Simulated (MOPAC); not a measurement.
Input for MOPAC: AM1 on C2H7AlO (SMILES C[O][AlH][CH3]).

```
AM1 1SCF PRECISE CHARGE=0 THREADS=1
C2H7AlO

C     -2.18651196 1     0.47301659 1    -0.07935787 1
O     -0.78086646 1     0.48694871 1    -0.12656471 1
Al     0.43182948 1    -0.56000691 1     0.42424616 1
C      2.28426612 1    -0.05996641 1     0.10358325 1
H     -2.57901417 1    -0.41966032 1     0.42191684 1
H     -2.59482001 1     0.50209601 1    -1.09377626 1
H     -2.55143567 1     1.35380113 1     0.45702881 1
H     -0.02529191 1    -1.87940077 1     1.17013058 1
H      2.82697011 1    -0.85910131 1    -0.40965008 1
H      2.81037842 1     0.11560258 1     1.04691111 1
H      2.36449603 1     0.84667069 1    -0.49844551 1
```

Program output:

```
*******************************************************************************
 **                                                                           **
 **                              MOPAC v23.2.5                                **
 **                                                                           **
 *******************************************************************************
 ** MOPAC's Digital Object Identifier: https://doi.org/10.5281/zenodo.6511958 **
 **                                                                           **
 ** Please cite the open-source release paper for use of this MOPAC version:  **
 ** J. E. Moussa and J. J. P. Stewart (2026)                                  **
 ** MOPAC: An open-source semiempirical molecular orbital program             **
 ** J. Open Source Softw., 11(119), 8025, https://doi.org/10.21105/joss.08025 **
 *******************************************************************************

                              AM1 CALCULATION RESULTS

 *******************************************************************************
 *  AM1        - The AM1 Hamiltonian to be used
 *
 *
 *
 *                 CHARGE ON SYSTEM = 0
 *
 *
 *
 *  PRECISE    - TIGHTER CRITERIA TO BE USED
 *  1SCF       - DO 1 SCF AND THEN STOP
 *  THREADS=1  - MULTI-THREADING NOT USED
 *  T=         - A TIME OF 172800.0 SECONDS REQUESTED
 *  DUMP=N     - RESTART FILE WRITTEN EVERY 7200.0 SECONDS REQUESTED
 *******************************************************************************
AM1 1SCF PRECISE CHARGE=0 THREADS=1
 C2H7AlO

   ATOM   CHEMICAL          X               Y               Z
  NUMBER   SYMBOL      (ANGSTROMS)     (ANGSTROMS)     (ANGSTROMS)

     1       C         -2.18651196  *   0.47301659  *  -0.07935787  *
     2       O         -0.78086646  *   0.48694871  *  -0.12656471  *
     3      Al          0.43182948  *  -0.56000691  *   0.42424616  *
     4       C          2.28426612  *  -0.05996641  *   0.10358325  *
     5       H         -2.57901417  *  -0.41966032  *   0.42191684  *
     6       H         -2.59482001  *   0.50209601  *  -1.09377626  *
     7       H         -2.55143567  *   1.35380113  *   0.45702881  *
     8       H         -0.02529191  *  -1.87940077  *   1.17013058  *
     9       H          2.82697011  *  -0.85910131  *  -0.40965008  *
    10       H          2.81037842  *   0.11560258  *   1.04691111  *
    11       H          2.36449603  *   0.84667069  *  -0.49844551  *



          CARTESIAN COORDINATES

    NO.       ATOM           X           Y           Z

     1         C         -2.1865      0.4730     -0.0794
     2         O         -0.7809      0.4869     -0.1266
     3        Al          0.4318     -0.5600      0.4242
     4         C          2.2843     -0.0600      0.1036
     5         H         -2.5790     -0.4197      0.4219
     6         H         -2.5948      0.5021     -1.0938
     7         H         -2.5514      1.3538      0.4570
     8         H         -0.0253     -1.8794      1.1701
     9         H          2.8270     -0.8591     -0.4097
    10         H          2.8104      0.1156      1.0469
    11         H          2.3645      0.8467     -0.4984

  H: (AM1): M.J.S. DEWAR ET AL, J. AM. CHEM. SOC. 107 3902-3909 (1985)
  C: (AM1): M.J.S. DEWAR ET AL, J. AM. CHEM. SOC. 107 3902-3909 (1985)
  O: (AM1): M.J.S. DEWAR ET AL, J. AM. CHEM. SOC. 107 3902-3909 (1985)
 Al: (AM1): M. J. S. Dewar, A. J. Holder, Organometallics, 9, 508-511 (1990).

           Empirical Formula: C2 H7 O Al  =    11 atoms



      MOLECULAR POINT GROUP   :   Cs


      RHF CALCULATION, NO. OF DOUBLY OCCUPIED LEVELS = 12


 -------------------------------------------------------------------------------
 AM1 1SCF PRECISE CHARGE=0 THREADS=1
 C2H7AlO



     1SCF WAS SPECIFIED, SO BFGS WAS NOT USED
     SCF FIELD WAS ACHIEVED


                              AM1 CALCULATION
                                                       MOPAC v23.2.5 Linux




          FINAL HEAT OF FORMATION =        -56.88850 KCAL/MOL =    -238.02149 KJ/MOL


          COSMO AREA              =        124.16 SQUARE ANGSTROMS
          COSMO VOLUME            =        110.03 CUBIC ANGSTROMS

          IONIZATION POTENTIAL    =         10.207095 EV
          HOMO LUMO ENERGIES (EV) =        -10.207 -0.069
          NO. OF FILLED LEVELS    =         12
          MOLECULAR WEIGHT        =         74.0582         POINT GROUP:  Cs

          MOLECULAR DIMENSIONS (Angstroms)

            Atom       Atom       Distance
            H     9    H     7     5.88008
            H    11    H     8     3.73499
            H     6    H    10     3.31335


          SCF CALCULATIONS        =          1





   ATOM   CHEMICAL          X               Y               Z
  NUMBER   SYMBOL      (ANGSTROMS)     (ANGSTROMS)     (ANGSTROMS)

     1       C         -2.18651196  *   0.47301659  *  -0.07935787  *
     2       O         -0.78086646  *   0.48694871  *  -0.12656471  *
     3      Al          0.43182948  *  -0.56000691  *   0.42424616  *
     4       C          2.28426612  *  -0.05996641  *   0.10358325  *
     5       H         -2.57901417  *  -0.41966032  *   0.42191684  *
     6       H         -2.59482001  *   0.50209601  *  -1.09377626  *
     7       H         -2.55143567  *   1.35380113  *   0.45702881  *
     8       H         -0.02529191  *  -1.87940077  *   1.17013058  *
     9       H          2.82697011  *  -0.85910131  *  -0.40965008  *
    10       H          2.81037842  *   0.11560258  *   1.04691111  *
    11       H          2.36449603  *   0.84667069  *  -0.49844551  *

                             CARTESIAN COORDINATES

   1    C       -2.186511960     0.473016590    -0.079357870
   2    O       -0.780866460     0.486948710    -0.126564710
   3   Al        0.431829480    -0.560006910     0.424246160
   4    C        2.284266120    -0.059966410     0.103583250
   5    H       -2.579014170    -0.419660320     0.421916840
   6    H       -2.594820010     0.502096010    -1.093776260
   7    H       -2.551435670     1.353801130     0.457028810
   8    H       -0.025291910    -1.879400770     1.170130580
   9    H        2.826970110    -0.859101310    -0.409650080
  10    H        2.810378420     0.115602580     1.046911110
  11    H        2.364496030     0.846670690    -0.498445510


           Empirical Formula: C2 H7 O Al  =    11 atoms



      MOLECULAR POINT GROUP   :   Cs


                  EIGENVALUES
 -36.96781 -28.47571 -27.01415 -17.16160 -15.53903 -15.39721 -13.48067 -13.24764
 -12.67039 -11.26590 -10.95831 -10.20709  -0.06950   0.89766   2.06121   2.94927
   4.41646   4.53366   4.79593   4.80934   4.93398   5.51450   6.05874


              NET ATOMIC CHARGES AND DIPOLE CONTRIBUTIONS

  ATOM NO.   TYPE          CHARGE      No. of ELECS.   s-Pop       p-Pop
    1          C           0.007978        3.9920     1.21704     2.77498
    2          O          -0.460275        6.4603     1.82315     4.63713
    3         Al           0.503411        2.4966     1.01295     1.48364
    4          C          -0.354171        4.3542     1.24356     3.11061
    5          H           0.038499        0.9615     0.96150
    6          H           0.065165        0.9348     0.93484
    7          H           0.064859        0.9351     0.93514
    8          H          -0.097741        1.0977     1.09774
    9          H           0.077203        0.9228     0.92280
   10          H           0.077330        0.9227     0.92267
   11          H           0.077743        0.9223     0.92226
 DIPOLE           X         Y         Z       TOTAL
 POINT-CHG.    -0.296    -0.886     0.506     1.063
 HYBRID        -0.359     0.563    -0.298     0.731
 SUM           -0.656    -0.324     0.208     0.760


          ATOMIC ORBITAL ELECTRON POPULATIONS

     Atom    s        px        py        pz
    1  C   1.21704   0.78261   0.99254   0.99983
    2  O   1.82315   1.19111   1.69288   1.75313
    3 Al   1.01295   0.61726   0.53765   0.32872
    4  C   1.24356   1.06385   1.02683   1.01992
    5  H   0.96150
    6  H   0.93484
    7  H   0.93514
    8  H   1.09774
    9  H   0.92280
   10  H   0.92267
   11  H   0.92226

 **********************
 *                    *
 * JOB ENDED NORMALLY *
 *                    *
 **********************




 == MOPAC DONE ==
```

The run finished.

Cost: roughly 0.03 core-seconds.
